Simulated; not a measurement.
Input (PBE/LANL2DZ): The .json file is the Basis Set Exchange's LANL2DZ.

Input for the program:
```yaml
crystal:
  periodic: [false, false, false]
  atoms:
    - {symbol: Si, position_ang: [-1.06488950, -0.03008857, 0.17411928]}
    - {symbol: Si, position_ang: [1.06488950, 0.03008857, -0.17411928]}
    - {symbol: H, position_ang: [-1.88454236, 1.15411193, -0.15952218]}
    - {symbol: H, position_ang: [-1.79365722, -1.30036191, -0.02782494]}
    - {symbol: H, position_ang: [1.88454236, -1.15411193, 0.15952218]}
    - {symbol: H, position_ang: [1.79365722, 1.30036191, 0.02782494]}
basis:
  gaussian:
    orbitals: LANL2DZ.json
hamiltonian:
  xc: {name: PBE}
output: {forces: true}
```

Output:

```
Functional definition: PBE
integrals: 0.01 GiB planned
330 factors; integrals over basis functions are off by at most 2.7e-4 eV
mean field: 0.06 GiB planned
mean field evaluation 1: about -274.2693 eV, gradient 7.9e0 eV
mean field evaluation 2: about -274.5362 eV, gradient 2.6e0 eV
mean field evaluation 4: about -274.5681 eV, gradient 1.4e-2 eV
mean field evaluation 8: about -274.5001 eV, gradient 2.8e-3 eV
mean field -274.50014597 eV, -10.0876943015 hartree, gradient 1.9e-5 eV, S^2 0.000000; 0 other end points of the search recorded, 0 dependent functions left out
the calculation of the forces begins
reference -274.50017824 eV, -10.0876954873 hartree; 6, 6 occupied and 18, 18 virtual orbitals, 330 factors
Total energy: -274.50017824 eV, -10.0876954873 hartree
Atom 0 at    -1.064890    -0.030089     0.174119 Å, force     0.034591     0.002511     0.022932 eV/Å
Atom 1 at     1.064890     0.030089    -0.174119 Å, force    -0.034591    -0.002511    -0.022932 eV/Å
Atom 2 at    -1.884542     1.154112    -0.159522 Å, force    -0.143713     0.242585    -0.028455 eV/Å
Atom 3 at    -1.793657    -1.300362    -0.027825 Å, force    -0.125319    -0.254170    -0.001801 eV/Å
Atom 4 at     1.884542    -1.154112     0.159522 Å, force     0.143713    -0.242585     0.028455 eV/Å
Atom 5 at     1.793657     1.300362     0.027825 Å, force     0.125319     0.254170     0.001801 eV/Å
Dipole moment:    -0.000000     0.000000    -0.000000 e Å
```

The geometry given is a B3LYP-D3(BJ)/def2-TZVP minimum.
